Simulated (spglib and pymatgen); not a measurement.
The cell below is in an arbitrary setting: basis, origin, orientation and order of atoms are not standard.

```
LuIn2
1.0
    2.27282    -6.98984     4.55053
    4.54565     0.00000     0.00000
    2.27282     6.98984     0.00000
In Lu
4 2
Direct
  0.02563   0.00086   0.77408
  0.02563   0.67671   0.42238
  0.02563   0.32501   0.12578
  0.52563   0.00086   0.27408
  0.52563   0.65637   0.96306
  0.52563   0.34535   0.58510
```

**Question.** Find the space group, the conventional cell and the occupied Wyckoff positions.

**Answer.** Orthorhombic, point group mmm, Pearson symbol oS12; the primitive cell holds 6 atoms. Sites, in one of the equivalent choices of origin:

Space group Cmmm (No. 65); a = 4.546 Å, b = 13.980 Å, c = 4.551 Å, α = β = γ = 90.00°

| atom | site | symmetry | x | y | z |
|---|---|---|---|---|---|
| Lu | 4j | m2m | 0.5000 | 0.3445 | 0.5000 |
| In | 4i | m2m | 0.0000 | 0.3241 | 0.0000 |
| In | 2c | mmm | 0.0000 | 0.5000 | 0.5000 |
| In | 2a | mmm | 0.0000 | 0.0000 | 0.0000 |

The structure is the DFT-relaxed one (GGA, GGA+U or r2SCAN) of Materials Project entry mp-1206287. Worked out with spglib and pymatgen to 0.01 Å.
